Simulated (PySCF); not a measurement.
Gas-phase reaction: 2 TiCl4 + 2 N2H2 ⇌ 2 TiCl3NH2 + 2 Cl + N2

Computed with PySCF and rigid-rotor harmonic-oscillator thermochemistry at 1 bar. † marks an energy on the PBE0/def2-TZVP geometry and frequencies; other levels use their own. MP2 freezes the core. 6-31G* has spherical d functions here. Open shells (unrestricted): Cl (multiplicity 2); the rest are closed-shell singlets. Spin-orbit splitting is ignored; it lowers the true energy and changes the entropy of Cl. B3LYP is the form with VWN-RPA correlation. TiCl3NH2: computed as isolated molecules; such fragments, hydroxides, amides, oligomers or adducts are transient or little studied in the gas. MP2 isn't extrapolated to the basis-set limit.

| level | ΔH°(298 K), kJ |
|---|---|
| B3LYP/6-31G* | [?] |
| B3LYP/def2-TZVP† | [?] |
| M06-2X/def2-TZVP† | [?] |
| MP2/def2-TZVPP† | 50 |
| PBE0/def2-QZVP† | 79 |
| PBE0/def2-TZVP | 77 |
| r2SCAN/def2-TZVP† | 81 |
| ωB97M-V/def2-TZVP† | [?] |
| ωB97X-V/def2-TZVP† | 56 |

Problem. What belongs in the gaps?

Solution. 
- B3LYP/6-31G*, ΔH°(298 K), kJ: 37
- B3LYP/def2-TZVP†, ΔH°(298 K), kJ: 55
- M06-2X/def2-TZVP†, ΔH°(298 K), kJ: 40
- ωB97M-V/def2-TZVP†, ΔH°(298 K), kJ: 61
